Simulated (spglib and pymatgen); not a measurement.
ZnPt3 in Pm-3m

Space group Pm-3m (No. 221); a = b = c = 3.899 Å, α = β = γ = 90.00°

```json
[
 {"atom": "Zn", "site": "1a", "symmetry": "m-3m", "x": "0.0000", "y": "0.0000", "z": "0.0000"},
 {"atom": "Pt", "site": "3c", "symmetry": "4/mm.m", "x": "0.0000", "y": "0.5000", "z": "0.5000"}
]
```

All Zn atoms are moved by 0.15 Å along [111], the rest is kept.

### Question
Which space group has the crystal after this change?

### Answer
Trigonal, point group 3m (order 6, from 48), Pearson symbol hR4. Sites in one of the equivalent settings:

Space group R3m, hexagonal axes (No. 160); a = b = 5.513 Å, c = 6.752 Å, α = β = 90.00°, γ = 120.00°

```csv
atom,site,symmetry,x,y,z
Zn,3a,3m,0.0000,0.0000,0.0222
Pt,9b,.m,0.0000,0.5000,0.0000
```

Coordinates from mp-30856 of the Materials Project (computed, not measured). Analysis: spglib and pymatgen, 0.01 Å.
